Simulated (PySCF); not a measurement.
NaH, SMILES [NaH]. Atoms are numbered in the order given.

```xyz
2

Na     0.0000     0.0000    -0.1569
H      0.0000     0.0000     1.7264
```
Charge 0, spin multiplicity 1.

Coordinates come from a PBE0-D3(BJ)/def2-TZVPD optimisation.

Computed with HF/def2-TZVPD (PySCF).

Mulliken values depend strongly on the basis, most of all with diffuse functions as here. ESP charges are fitted to the potential on shells at 1.4 to 2.0 van der Waals radii. Atomic charges (e):

| atom | Mulliken | meta-Löwdin | ESP fit | IAO |
|---|---|---|---|---|
| Na1 | 0.43 | 0.49 | 0.67 | 0.55 |
| H2 | -0.43 | -0.49 | -0.67 | -0.55 |
